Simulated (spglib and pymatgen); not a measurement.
Space group P4/mmm (No. 123); a = b = 4.0278 Å, c = 7.1006 Å, α = β = γ = 90.00°

```csv
atom,site,symmetry,x,y,z
In,1c,4/mmm,0.5000,0.5000,0.0000
As,1b,4/mmm,0.0000,0.0000,0.5000
Pt,4i,2mm.,0.0000,0.5000,0.2858
Pt,1a,4/mmm,0.0000,0.0000,0.0000
```

The cell is strained by +2 % along [010]; perpendicular directions and fractional coordinates are kept.

Give the symmetry of the changed crystal and its independent sites.

Orthorhombic, point group mmm (order 8, from 16), Pearson symbol oP7. Sites in one of the equivalent settings:

Space group Pmmm (No. 47); a = 4.0278 Å, b = 4.1084 Å, c = 7.1006 Å, α = 90.00°, β = 90.00°, γ = 90.00°

```tsv
atom	site	symmetry	x	y	z
In	1f	mmm	0.5000	0.5000	0.0000
As	1c	mmm	0.0000	0.0000	0.5000
Pt	2r	mm2	0.0000	0.5000	0.2858
Pt	2s	mm2	0.5000	0.0000	0.2858
Pt	1a	mmm	0.0000	0.0000	0.0000
```

Coordinates from mp-1025212 of the Materials Project (computed, not measured). (spglib and pymatgen; tolerance 0.01 Å.)
